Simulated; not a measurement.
Mean-square displacements in Al2O3 (corundum), cell Al48O72, started from the crystal [in the run: mean temperature 1744 K (target 1760 K); density 3.62 g/cm³, volume +10 % from the start crystal's; mean pressure -1.2 GPa against a target of 0; Γ point only, which a denser mesh shifts by 0.0 GPa in pressure and 0.02 eV/Å in forces], at 1744 K. Calculation: PBE (plane waves, PAW).

| t (ps) | MSD Al (Å²) | MSD O (Å²) |
|---|---|---|
| 0.021 | 0.056 | 0.086 |
| 0.032 | 0.100 | 0.132 |
| 0.048 | 0.143 | 0.142 |
| 0.073 | 0.150 | 0.120 |
| 0.111 | 0.127 | 0.116 |
| 0.168 | 0.105 | 0.113 |
| 0.254 | 0.111 | 0.113 |
| 0.383 | 0.115 | 0.114 |
| 0.578 | 0.106 | 0.106 |
| 0.870 | 0.108 | 0.108 |
| 1.312 | 0.111 | 0.112 |
| 1.978 | 0.109 | 0.109 |
| 2.983 | 0.111 | 0.108 |
| 4.500 | 0.114 | 0.112 |

Do the atoms diffuse, and how far do they move about their mean positions?

No diffusion is seen within 7.5 ps, and the crystal keeps its order. The plateau (mean over lags of 1.1 to 4.5 ps) is twice the mean-square displacement from the mean position: Al 0.11 Å², so about 0.24 Å rms; O 0.11 Å², so about 0.24 Å rms.
